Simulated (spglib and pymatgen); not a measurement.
KNdTiO$_{4}$: one structure

Space group Pbcm (No. 57); a = 13.412 Å, b = 5.480 Å, c = 5.442 Å, α = 90.00°, β = 90.00°, γ = 90.00°

```tsv
atom	site	symmetry	x	y	z
K	4d	..m	0.4072	0.4916	0.2500
Nd	4d	..m	0.1044	0.4854	0.2500
Ti	4d	..m	0.7459	0.4972	0.2500
O	4d	..m	0.0668	0.0415	0.2500
O	4c	2..	0.2295	0.2500	0.0000
O	4d	..m	0.6145	0.4868	0.2500
O	4c	2..	0.2169	0.7500	0.0000
```

Primitive lattice vectors (Å):
```
13.4118   0.0000   0.0000
 0.0000   5.4800   0.0000
 0.0000   0.0000   5.4419
```

Question: Give the reciprocal lattice vectors (with 2π) and the volume of the Brillouin zone.

Answer: rows in 1/Å:
```
0.4685  0.0000  0.0000
0.0000  1.1466  0.0000
0.0000  0.0000  1.1546
```

Zone volume 0.6202 Å⁻³.

Question: Reduce the Γ-centred 4×6×6 Monkhorst–Pack mesh by symmetry and time reversal: how many points are left?

Answer: 48 of 144.

The structure is the DFT-relaxed one (GGA, GGA+U or r2SCAN) of Materials Project entry mp-1211538. (spglib and pymatgen; tolerance 0.01 Å.)
